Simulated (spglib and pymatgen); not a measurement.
## Mg3Rh in P6₃cm

Space group P6₃cm (No. 185); a = 7.883 Å, b = 7.883 Å, c = 8.207 Å, α = 90.00°, β = 90.00°, γ = 120.00°

| atom | site | symmetry | x | y | z |
|---|---|---|---|---|---|
| Mg | 2a | 3.m | 0.0000 | 0.0000 | 0.3154 |
| Mg | 4b | 3.. | 0.3333 | 0.6667 | 0.2029 |
| Mg | 6c | ..m | 0.2833 | 0.2833 | 0.5773 |
| Mg | 6c | ..m | 0.6248 | 0.6248 | 0.4194 |
| Rh | 6c | ..m | 0.3274 | 0.3274 | 0.2477 |

Question: Decompose the zone-centre vibrations into irreducible representations and say which are IR or Raman active.

Answer: Point group 6mm, 24 atoms in the primitive cell, 72 modes. Γ = 8A1 + 4A2 + 4B1 + 8B2 + 12E1 + 12E2. Acoustic: A1 + E1. IR active: 7A1 + 11E1. Raman active: 7A1 + 11E1 + 12E2. Silent: 4A2 + 4B1 + 8B2. (Labels as in phonopy's character tables, standard setting.)

Question: Can this crystal be polar, piezoelectric or chiral, and how many independent tensor components has it?

Answer: 
| Property | Result |
|---|---|
| Point group | 6mm |
| Centre of inversion | no |
| Chiral (Sohncke) group | no |
| Spontaneous polarisation | allowed, components z |
| Dielectric tensor | 2 independent; non-zero ε11, ε22, ε33 |
| Piezoelectric tensor | 3 independent; non-zero d15, d24, d31, d32, d33 |
| Elastic tensor | 5 independent; non-zero C11, C12, C13, C22, C23, C33, C44, C55, C66 |

(Cartesian frame: a along x, b in the xy plane; Voigt indices.)

The structure is the DFT-relaxed one (GGA, GGA+U or r2SCAN) of Materials Project entry mp-542429. By spglib and pymatgen, symprec 0.01 Å.
